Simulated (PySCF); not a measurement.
A structure optimised at B3LYP-D3(BJ)/def2-SVP, used in a PySCF frequency run:

```xyz
12

Al     0.0000     0.0000    -0.7944
F      0.0000     1.4299    -1.6326
F      0.0000    -1.4299    -1.6326
N      0.0000     0.0000     0.9660
C      0.0000     1.2170     1.7573
C      0.0000    -1.2170     1.7573
H     -0.8912     1.2792     2.4129
H      0.8912     1.2792     2.4129
H      0.0000     2.1048     1.1064
H      0.8912    -1.2792     2.4129
H     -0.8912    -1.2792     2.4129
H      0.0000    -2.1048     1.1064
```

Q: Write its SMILES, formula and point group.

A: C[N](C)[Al]([F])[F], C2H6AlF2N, C2v

Q: What are its rotational constants (standard atomic weights)?

A: 3.8285, 2.1744, 1.4116 GHz
